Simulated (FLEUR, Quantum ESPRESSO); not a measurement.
A Quantum ESPRESSO input for a self-consistent single point of Ge3Pd (P1, 4 atoms in the cell) (DFT, PBEsol, plane waves, PSlibrary PAW (PBE) pseudopotentials):

```fortran
&control
    calculation = 'scf'
    prefix = 'pwscf'
    outdir = './work'
    pseudo_dir = './'
    tprnfor = .true.
    tstress = .true.
/
&system
    ibrav = 0
    nat = 4
    ntyp = 2
    ecutwfc = 40
    ecutrho = 480
    occupations = 'smearing'
    smearing = 'gaussian'
    degauss = 0.019992
    input_dft = 'pbesol'
/
&electrons
    conv_thr = 1.0d-9
    mixing_beta = 0.7
/
ATOMIC_SPECIES
Ge    72.6300  Ge.pbe-n-kjpaw_psl.1.0.0.UPF
Pd   106.4200  Pd.pbe-n-kjpaw_psl.1.0.0.UPF
ATOMIC_POSITIONS crystal
Ge    0.001273000    0.499983000    0.500665000
Ge    0.500901000   -0.000085000    0.502023000
Ge    0.504312000    0.499684000    0.000603000
Pd   -0.006486000    0.000418000   -0.003291000
K_POINTS automatic
5 5 5  0 0 0
CELL_PARAMETERS angstrom
   4.142020000     0.000000000     0.000000000
   0.000000000     4.142020000     0.000000000
   0.000000000     0.000000000     4.142020000
```

**Question.** Give the FLEUR input for the same structure, mesh, smearing and functional.

**Answer.** This is the input that was run; spellings and numerical settings could be chosen otherwise.

Input of the input generator:

```
Ge3Pd
&input film=f /
7.8272834027 0.0000000000 0.0000000000
0.0000000000 7.8272834027 0.0000000000
0.0000000000 0.0000000000 7.8272834027
1.0
1.0 1.0 1.0

4
32 0.0012730000 0.4999830000 0.5006650000
32 0.5009010000 -0.0000850000 0.5020230000
32 0.5043120000 0.4996840000 0.0006030000
46 -0.0064860000 0.0004180000 -0.0032910000

&comp jspins=1 /
&exco xctyp='PBEs' /
&kpt div1=5 div2=5 div3=5 /
&end /
```

```xml
<?xml version="1.0" encoding="UTF-8" standalone="no"?>
<fleurInput fleurInputVersion="0.39">
   <comment>
      Ge3Pd                                                                                               
   </comment>
   <calculationSetup>
      <cutoffs Kmax="4.0" Gmax="16.0" GmaxXC="16.0" numbands="0"/>
      <scfLoop itmax="80" minDistance="0.00001" maxIterBroyd="15" imix="Anderson" alpha="0.05" precondParam="0.0" spinf="2.0"/>
      <coreElectrons ctail="T" frcor="F" kcrel="0" coretail_lmax="0"/>
      <xcFunctional name="PBEs" relativisticCorrections="F"/>
      <magnetism jspins="1"/>
      <soc l_soc="F" theta="0.0" phi="0.0" spav="F"/>
      <expertModes spex="0" secvar="F"/>
      <geometryOptimization l_f="T" forcealpha="1.0" forcemix="BFGS" epsdisp="0.00001" epsforce="0.00001"/>
      <ldaU l_linMix="F" mixParam="0.05" spinf="1.0"/>
   </calculationSetup>
   <cell>
      <bzIntegration valenceElectrons="58.0" mode="gauss" fermiSmearingEnergy="0.00999582">
         <kPointListSelection listName="default-1"/>
         <!-- k-points included here -->
         <xi:include xmlns:xi="http://www.w3.org/2001/XInclude" href="kpts.xml"> </xi:include>
      </bzIntegration>
      <!-- symmetry operations included here -->
      <xi:include xmlns:xi="http://www.w3.org/2001/XInclude" href="sym.xml"> </xi:include>
      <bulkLattice scale="1.0">
         <bravaisMatrix>
            <row-1>    7.8272834027000000     0.0000000000000000     0.0000000000000000</row-1>
            <row-2>    0.0000000000000000     7.8272834027000000     0.0000000000000000</row-2>
            <row-3>    0.0000000000000000     0.0000000000000000     7.8272834027000000</row-3>
         </bravaisMatrix>
      </bulkLattice>
   </cell>
   <atomSpecies>
      <species name="Germanium (Ge)" element="Ge" atomicNumber="32">
         <mtSphere radius="2.50" gridPoints="879" logIncrement="0.014"/>
         <atomicCutoffs lmax="10" lnonsphr="8"/>
         <electronConfig flipSpins="F">
            <coreConfig>(1s1/2) (2s1/2) (2p1/2) (2p3/2) (3s1/2) (3p1/2) (3p3/2)</coreConfig>
            <valenceConfig>(4s1/2) (3d3/2) (3d5/2) (4p1/2) (4p3/2)</valenceConfig>
            <stateOccupation state="(4p1/2)" spinUp="0.3333333333333" spinDown="0.3333333333333"/>
            <stateOccupation state="(4p3/2)" spinUp="0.6666666666667" spinDown="0.6666666666667"/>
         </electronConfig>
         <energyParameters s="4" p="4" d="3" f="4"/>
         <lo type="HELO" l="2" n="4" eDeriv="0"/>
      </species>
      <species name="Palladium (Pd)" element="Pd" atomicNumber="46">
         <mtSphere radius="2.50" gridPoints="879" logIncrement="0.015"/>
         <atomicCutoffs lmax="10" lnonsphr="8"/>
         <electronConfig flipSpins="F">
            <coreConfig>(1s1/2) (2s1/2) (2p1/2) (2p3/2) (3s1/2) (3p1/2) (3p3/2) (4s1/2) (3d3/2) (3d5/2)</coreConfig>
            <valenceConfig>(4p1/2) (4p3/2) (5s1/2) (4d3/2) (4d5/2)</valenceConfig>
            <stateOccupation state="(5s1/2)" spinUp="0.5" spinDown="0.5"/>
            <stateOccupation state="(4d3/2)" spinUp="1.8" spinDown="1.8"/>
            <stateOccupation state="(4d5/2)" spinUp="2.7" spinDown="2.7"/>
         </electronConfig>
         <energyParameters s="5" p="5" d="4" f="4"/>
         <lo type="SCLO" l="1" n="4" eDeriv="0"/>
      </species>
   </atomSpecies>
   <atomGroups>
      <atomGroup species="Germanium (Ge)">
         <relPos label="                   1">.0012730000 .4999830000 -.4993350000</relPos>
         <force calculate="T" relaxXYZ="TTT"/>
      </atomGroup>
      <atomGroup species="Germanium (Ge)">
         <relPos label="                   2">-.4990990000 -.0000850000 -.4979770000</relPos>
         <force calculate="T" relaxXYZ="TTT"/>
      </atomGroup>
      <atomGroup species="Germanium (Ge)">
         <relPos label="                   3">-.4956880000 .4996840000 .0006030000</relPos>
         <force calculate="T" relaxXYZ="TTT"/>
      </atomGroup>
      <atomGroup species="Palladium (Pd)">
         <relPos label="                   4">-.0064860000 .0004180000 -.0032910000</relPos>
         <force calculate="T" relaxXYZ="TTT"/>
      </atomGroup>
   </atomGroups>
   <output dos="F" band="F" slice="F">
      <checks vchk="F" cdinf="F"/>
      <bandDOS minEnergy="-.5*Htr" maxEnergy="0.5*Htr" sigma="0.015" storeEVData="T"/>
      <vacuumDOS vacdos="F" integ="F" star="F" nstars="0" locx1="0.0" locy1="0.0" locx2="0.0" locy2="0.0" nstm="0" tworkf="0.0"/>
      <unfoldingBand unfoldBand="F" supercellX="1" supercellY="1" supercellZ="1"/>
      <plotting iplot="0" polar="F">
         <plot TwoD="T" vec1="  1.0  0.0  0.0" vec2="  0.0  1.0  0.0" vec3="  0.0  0.0  1.0" zero="  0.0  0.0  0.0" file="plot"/>
      </plotting>
      <chargeDensitySlicing numkpt="0" minEigenval="0.0" maxEigenval="0.0" nnne="0" pallst="F"/>
      <specialOutput eonly="F"/>
      <magneticCircularDichroism mcd="F" energyLo="-10.0" energyUp="0.0"/>
   </output>
  <!-- We include the file relax.xml here to enable relaxations (see documentation) -->
  <xi:include xmlns:xi="http://www.w3.org/2001/XInclude" href="relax.xml"> <xi:fallback/> </xi:include>
</fleurInput>
```

Basis settings and potentials, where a program has them, do not carry over. This input uses DFT, PBEsol, all-electron FLAPW (FLEUR), scalar-relativistic valence.

The starting cell comes from a database of computed structures (which also holds hypothetical and non-ambient phases and stackings), without a prior relaxation at this level. Its atoms were displaced at random from the sites of space group no. 221.
